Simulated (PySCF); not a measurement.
Gas-phase reaction: 4 SiCl3 + 3 SiCl2F2 → 6 SiCl3F + Si

Computed with PySCF (xtb for GFN2) and rigid-rotor harmonic-oscillator thermochemistry at 1 bar. † marks an energy on the PBE0/def2-TZVP geometry and frequencies; other levels use their own. MP2 freezes the core. Open shells (unrestricted): SiCl3 (multiplicity 2), Si (multiplicity 3); the rest are closed-shell singlets. GFN2 has no spin-polarisation term. Spin-orbit splitting is ignored; it lowers the true energy and changes the entropy of Si. MP2 isn't extrapolated to the basis-set limit.

MP2/def2-SVP† gives ΔH°(298 K) = -267 kJ.

Q: What do GFN2-xTB, HF/def2-TZVP†, PBE0/def2-TZVP give?

A: GFN2-xTB: -91 kJ; HF/def2-TZVP†: -177 kJ; PBE0/def2-TZVP: -172 kJ. For scale, ΔH°(298 K) is -267 kJ at this level, -245 kJ at ωB97M-V/def2-TZVP†, and runs from -269 to -91 kJ over the 20 levels computed.
